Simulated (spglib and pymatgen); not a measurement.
Space group P4/mmm (No. 123); a = 2.9855 Å, b = 2.9855 Å, c = 3.8460 Å, α = 90.00°, β = 90.00°, γ = 90.00°

| atom | site | symmetry | x | y | z |
|---|---|---|---|---|---|
| Cd | 1a | 4/mmm | 0.0000 | 0.0000 | 0.0000 |
| Pt | 1d | 4/mmm | 0.5000 | 0.5000 | 0.5000 |

**Question.** List the strongest reflections for Co Kα radiation (λ = 1.79026 Å).

**Answer.** Simulated powder pattern, Co Kα, λ = 1.79026 Å (kinematic, ideal powder, no thermal factors, no anomalous dispersion; the 30 strongest lines at most, above 1 %, up to 2θ = 90°):

| 2θ (°) | I/Imax (%) | hkl |
|---|---|---|
| 26.92 | 5.8 | (001) |
| 34.89 | 6.3 | (100) |
| 44.61 | 100 | (101) |
| 50.18 | 36 | (110) |
| 55.48 | 13 | (002) |
| 57.85 | 3.5 | (111) |
| 67.24 | 2.4 | (102) |
| 73.69 | 12 | (200) |
| 78.05 | 21 | (112) |
| 80.07 | 1.6 | (201) |
| 84.20 | 1.4 | (210) |

Structure: Materials Project mp-1194, relaxed with DFT. Worked out with spglib and pymatgen to 0.01 Å.
